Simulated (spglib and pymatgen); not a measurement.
Space group Fm-3m (No. 225); a = b = c = 8.0710 Å, α = β = γ = 90.00°

```
atom  site  symmetry       x       y       z
----  ----  --------  ------  ------  ------
Sr      8c      -43m  0.2500  0.2500  0.2500
Zn      4b      m-3m  0.5000  0.5000  0.5000
W       4a      m-3m  0.0000  0.0000  0.0000
O      24e      4m.m  0.0000  0.0000  0.2410
```

Problem. Generate every atomic position in the conventional cell.

Solution. 40 atoms, in fractional coordinates:

```
atom       x       y       z
----  ------  ------  ------
Sr    0.2500  0.2500  0.2500
Sr    0.2500  0.2500  0.7500
Sr    0.2500  0.7500  0.2500
Sr    0.2500  0.7500  0.7500
Sr    0.7500  0.2500  0.2500
Sr    0.7500  0.2500  0.7500
Sr    0.7500  0.7500  0.2500
Sr    0.7500  0.7500  0.7500
Zn    0.0000  0.0000  0.5000
Zn    0.0000  0.5000  0.0000
Zn    0.5000  0.0000  0.0000
Zn    0.5000  0.5000  0.5000
W     0.0000  0.0000  0.0000
W     0.0000  0.5000  0.5000
W     0.5000  0.0000  0.5000
W     0.5000  0.5000  0.0000
O     0.0000  0.0000  0.2410
O     0.0000  0.0000  0.7590
O     0.0000  0.2410  0.0000
O     0.0000  0.2590  0.5000
O     0.0000  0.5000  0.2590
O     0.0000  0.5000  0.7410
O     0.0000  0.7410  0.5000
O     0.0000  0.7590  0.0000
O     0.2410  0.0000  0.0000
O     0.2410  0.5000  0.5000
O     0.2590  0.0000  0.5000
O     0.2590  0.5000  0.0000
O     0.5000  0.0000  0.2590
O     0.5000  0.0000  0.7410
O     0.5000  0.2410  0.5000
O     0.5000  0.2590  0.0000
O     0.5000  0.5000  0.2410
O     0.5000  0.5000  0.7590
O     0.5000  0.7410  0.0000
O     0.5000  0.7590  0.5000
O     0.7410  0.0000  0.5000
O     0.7410  0.5000  0.0000
O     0.7590  0.0000  0.0000
O     0.7590  0.5000  0.5000
```

Coordinates from mp-19282 of the Materials Project (computed, not measured). Worked out with spglib and pymatgen to 0.01 Å.
